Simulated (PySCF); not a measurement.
## From computed data to an observable: entropy of an ideal gas

Be3, SMILES [Be]1[Be][Be]1.

The structure is a stationary point at PBE-D3(BJ)/def2-TZVPD.

PBE-D3(BJ)/def2-TZVPD (PySCF 2.14.0) gives the harmonic wavenumbers 453, 453, 515 cm⁻¹ and the rotational temperatures 1.1189, 1.1189, 0.5595 K. The molar mass is 27.04 g/mol, the symmetry number 6, the spin multiplicity 1.

### Question
Work out the entropy at 298.15 K and 1 atm in the rigid-rotor, harmonic-oscillator model.

### Answer

Translation (Sackur–Tetrode at 1 atm): S = R[1.5 ln M + 2.5 ln T − 1.16487] = 149.9 J/(mol K).
Rotation: q = (√π/σ) T^1.5/√(θA θB θC) = 1820, S = R[ln q + 3/2] = 74.9 J/(mol K).
Vibration: with u = 1.4388 ν/T, each mode gives R[u/(e^u − 1) − ln(1 − e^−u)]:
```
ν (cm⁻¹)  modes     u  S (J/(mol K))
--------  -----  ----  -------------
453           2  2.19           6.58
515           1  2.49           2.60
```
These are all the modes. Sum 9.2 J/(mol K).
Spin: R ln 1 = 0.0 J/(mol K).
Total 233.9 J/(mol K); the program's own thermochemistry gives 233.9. Translation makes up 64 % and vibration 4 %. Anharmonicity, hindered rotation and orbital degeneracy are left out.
